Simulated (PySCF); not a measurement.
Gas-phase reaction: 3 C2H5 ⇌ 2 C3H6 (cyclic) + 3 H

Energies from PySCF (xtb for GFN2), thermal terms from the rigid-rotor harmonic-oscillator model, ideal gas at 1 bar. Table values come from the NASA 1993 polynomials. S°(298 K) at PBE0/def2-TZVP differs from the NASA 1993 table for C2H5 (+9 J/mol/K); whether the harmonic model or the table's entry is off was not settled. † marks an energy on the PBE0/def2-TZVP geometry and frequencies; other levels use their own. 6-31G* has spherical d functions here. Open shells (unrestricted): C2H5 (multiplicity 2), H (multiplicity 2); the rest are closed-shell singlets. GFN2 has no spin-polarisation term. B3LYP is the form with VWN-RPA correlation. The harmonic model lacks anharmonicity and excited electronic states, which grow with temperature; levels with a mode under 35 cm⁻¹ are left out. Internal rotation in C2H5 is treated as a harmonic vibration of one conformer, which makes the entropy rough. The table's entry may be an old estimate for C2H5 (not checked at source).

ΔH° and ΔS° at 298 K: table 405 kJ, 78 J/K; B3LYP/6-31G* 440 kJ, 51 J/K; B3LYP/def2-TZVP† 447 kJ, 49 J/K; GFN2-xTB 305 kJ, 39 J/K.

With the heat capacities included, give log10 K at 800, 1400, 1600, 1800, 2500 K for each.


```json
[
 {"T (K)": "800", "table": "-21.8", "B3LYP/6-31G*": "-25.7", "B3LYP/def2-TZVP†": "-26.4", "GFN2-xTB": "-17.6"},
 {"T (K)": "1400", "table": "-9.8", "B3LYP/6-31G*": "-13.0", "B3LYP/def2-TZVP†": "-13.4", "GFN2-xTB": "-8.7"},
 {"T (K)": "1600", "table": "-7.7", "B3LYP/6-31G*": "-10.9", "B3LYP/def2-TZVP†": "-11.2", "GFN2-xTB": "-7.2"},
 {"T (K)": "1800", "table": "-6.1", "B3LYP/6-31G*": "-9.2", "B3LYP/def2-TZVP†": "-9.5", "GFN2-xTB": "-6.0"},
 {"T (K)": "2500", "table": "-2.3", "B3LYP/6-31G*": "-5.3", "B3LYP/def2-TZVP†": "-5.6", "GFN2-xTB": "-3.3"}
]
```
Ten kJ in ΔG° is worth 0.65 decades in K at 800 K and 0.21 at 2500 K. Holding ΔH° and ΔS° at their 298 K values would give -4.4 (table), -6.5 (B3LYP/6-31G*), -6.8 (B3LYP/def2-TZVP†) at 2500 K.
